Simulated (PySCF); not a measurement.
Gas-phase reaction: P4 + 4 H2 → 4 PH2

Computed with PySCF and rigid-rotor harmonic-oscillator thermochemistry at 1 bar. † marks an energy on the PBE0/def2-TZVP geometry and frequencies; other levels use their own. CCSD(T) freezes the core. Open shells (unrestricted): PH2 (multiplicity 2); the rest are closed-shell singlets. B3LYP is the form with VWN-RPA correlation. PH2: computed as isolated molecules; such fragments, hydroxides, amides, oligomers or adducts are transient or little studied in the gas. CCSD(T) isn't extrapolated to the basis-set limit; its ΔH°(298 K) is 302.5 kJ in def2-SVP and 416.9 kJ in def2-TZVPP. The harmonic model lacks anharmonicity and excited electronic states, which grow with temperature; levels with a mode under 35 cm⁻¹ are left out.

```json
[
 {"level": "B3LYP/def2-TZVP†", "ΔE electronic, kJ": "364", "ΔH°(298 K), kJ": "374", "ΔS°(298 K), J/K": "51", "ΔG°(1800 K), kJ": "338"},
 {"level": "BLYP/def2-TZVP†", "ΔE electronic, kJ": "388", "ΔH°(298 K), kJ": "398", "ΔS°(298 K), J/K": "51", "ΔG°(1800 K), kJ": "362"},
 {"level": "CCSD(T)/def2-SVP†", "ΔE electronic, kJ": "293", "ΔH°(298 K), kJ": "302", "ΔS°(298 K), J/K": "51", "ΔG°(1800 K), kJ": "266"},
 {"level": "CCSD(T)/def2-TZVPP†", "ΔE electronic, kJ": "407", "ΔH°(298 K), kJ": "417", "ΔS°(298 K), J/K": "51", "ΔG°(1800 K), kJ": "381"},
 {"level": "PBE0/def2-TZVP", "ΔE electronic, kJ": "419", "ΔH°(298 K), kJ": "429", "ΔS°(298 K), J/K": "51", "ΔG°(1800 K), kJ": "392"}
]
```
ΔH° is lowest at CCSD(T)/def2-SVP† and highest at PBE0/def2-TZVP. No reference value is set beside these.
